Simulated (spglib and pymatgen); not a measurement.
## Tb$_{2}$CuPt structure problem

An unreduced description of a crystal follows.

```cif
data_Cu2Pt2Tb4
_chemical_formula_sum 'Cu2 Pt2 Tb4'
_space_group_name_H-M_alt 'P 1'
_space_group_IT_number 1
_cell_length_a 9.02029
_cell_length_b 10.05290
_cell_length_c 7.14214
_cell_angle_alpha 44.728
_cell_angle_beta 37.647
_cell_angle_gamma 26.197
loop_
_space_group_symop_operation_xyz
  'x, y, z'
loop_
_atom_site_label
_atom_site_type_symbol
_atom_site_fract_x
_atom_site_fract_y
_atom_site_fract_z
_atom_site_occupancy
Cu1 Cu 0.88061 0.49761 0.98541 1
Cu2 Cu 0.10047 0.49761 0.26555 1
Pt1 Pt 0.87335 0.99761 0.91918 1
Pt2 Pt 0.10773 0.99761 0.18480 1
Tb1 Tb 0.37362 0.99761 0.27161 1
Tb2 Tb 0.38335 0.49761 0.62992 1
Tb3 Tb 0.59773 0.49761 0.91554 1
Tb4 Tb 0.60746 0.99761 0.53777 1
```

What is the symmetry of this crystal? Give space group, standard cell and sites.

Orthorhombic, point group mm2, Pearson symbol oP8; the primitive cell holds 8 atoms. Sites, in one of the equivalent choices of origin:

Space group Pmc2₁ (No. 26); a = 4.4379 Å, b = 5.5096 Å, c = 7.1421 Å, α = β = γ = 90.00°

```
atom  site  symmetry       x       y       z
----  ----  --------  ------  ------  ------
Tb      2a       m..  0.0000  0.1169  0.6840
Tb      2b       m..  0.5000  0.3928  0.3160
Cu      2b       m..  0.5000  0.1099  0.9632
Pt      2a       m..  0.0000  0.3828  0.0367
```

The structure is the DFT-relaxed one (GGA, GGA+U or r2SCAN) of Materials Project entry mp-1217701. Analysis: spglib and pymatgen, 0.01 Å.
